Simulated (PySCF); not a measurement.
Gas-phase reaction: GaH + CH₃C(CH₃)₂CH₃ = GaH(CH₃)₂ + C₃H₆ (propylene)

Energies from PySCF, thermal terms from the rigid-rotor harmonic-oscillator model, ideal gas at 1 bar. † marks an energy on the PBE0/def2-TZVP geometry and frequencies; other levels use their own. CCSD(T) freezes the core. All species are closed-shell singlets. Ga: all electrons, no relativistic terms. Methyl groups turn as free rotors in GaH(CH₃)₂. GaH, GaH(CH₃)₂: computed as isolated molecules; such fragments, hydroxides, amides, oligomers or adducts are transient or little studied in the gas. CCSD(T) isn't extrapolated to the basis-set limit. The harmonic model lacks anharmonicity and excited electronic states, which grow with temperature; levels with a mode under 35 cm⁻¹ are left out. Internal rotation in CH₃C(CH₃)₂CH₃, C₃H₆ (propylene) is treated as a harmonic vibration of one conformer, which makes the entropy rough.

```json
[
 {"level": "BLYP/def2-TZVP†", "ΔE electronic, kJ": "2", "ΔH°(298 K), kJ": "-13", "ΔS°(298 K), J/K": "79", "ΔG°(1600 K), kJ": "-137"},
 {"level": "CCSD(T)/def2-SVP†", "ΔE electronic, kJ": "48", "ΔH°(298 K), kJ": "34", "ΔS°(298 K), J/K": "79", "ΔG°(1600 K), kJ": "-91"},
 {"level": "HF/def2-TZVP†", "ΔE electronic, kJ": "17", "ΔH°(298 K), kJ": "3", "ΔS°(298 K), J/K": "79", "ΔG°(1600 K), kJ": "-122"},
 {"level": "M06-2X/def2-TZVP†", "ΔE electronic, kJ": "21", "ΔH°(298 K), kJ": "6", "ΔS°(298 K), J/K": "79", "ΔG°(1600 K), kJ": "-118"},
 {"level": "PBE/def2-SVP", "ΔE electronic, kJ": "28", "ΔH°(298 K), kJ": "14", "ΔS°(298 K), J/K": "81", "ΔG°(1600 K), kJ": "-113"},
 {"level": "r2SCAN/def2-TZVP†", "ΔE electronic, kJ": "3", "ΔH°(298 K), kJ": "-11", "ΔS°(298 K), J/K": "79", "ΔG°(1600 K), kJ": "-136"},
 {"level": "ωB97M-V/def2-TZVP†", "ΔE electronic, kJ": "26", "ΔH°(298 K), kJ": "12", "ΔS°(298 K), J/K": "79", "ΔG°(1600 K), kJ": "-112"},
 {"level": "ωB97X-V/def2-TZVP†", "ΔE electronic, kJ": "22", "ΔH°(298 K), kJ": "8", "ΔS°(298 K), J/K": "79", "ΔG°(1600 K), kJ": "-117"}
]
```
ΔH° is lowest at BLYP/def2-TZVP† and highest at CCSD(T)/def2-SVP†. No reference value is set beside these.
